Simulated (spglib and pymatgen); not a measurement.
```
CELL_PARAMETERS angstrom
      0.00000     7.14772     7.14772
      7.14772     0.00000     7.14772
      7.14772     7.14772     0.00000
ATOMIC_POSITIONS crystal
  La 0.90290 0.29130 0.90290
  La 0.90290 0.90290 0.29130
  La 0.90290 0.90290 0.90290
  La 0.29130 0.90290 0.90290
  La 0.05949 0.44051 0.44051
  La 0.05949 0.05949 0.44051
  La 0.44051 0.05949 0.05949
  La 0.44051 0.44051 0.05949
  La 0.44051 0.05949 0.44051
  La 0.05949 0.44051 0.05949
  La 0.69065 0.30935 0.30935
  La 0.69065 0.69065 0.30935
  La 0.30935 0.69065 0.69065
  La 0.30935 0.30935 0.69065
  La 0.30935 0.69065 0.30935
  La 0.69065 0.30935 0.69065
  Cd 0.67150 0.98550 0.67150
  Cd 0.67150 0.67150 0.98550
  Cd 0.67150 0.67150 0.67150
  Cd 0.98550 0.67150 0.67150
  Ir 0.10915 0.67255 0.10915
  Ir 0.10915 0.10915 0.67255
  Ir 0.10915 0.10915 0.10915
  Ir 0.67255 0.10915 0.10915
```

Compute the reciprocal basis b1, b2, b3 (a_i·b_j = 2π δ_ij).

rows in 1/Å:
```
-0.4395   0.4395   0.4395
 0.4395  -0.4395   0.4395
 0.4395   0.4395  -0.4395
```

Zone volume 0.3396 Å⁻³.

Reduce the Γ-centred 6×6×6 Monkhorst–Pack mesh by symmetry and time reversal: how many points are left?

16 of 216.

Coordinates from mp-1211420 of the Materials Project (computed, not measured). Analysis: spglib and pymatgen, 0.01 Å.
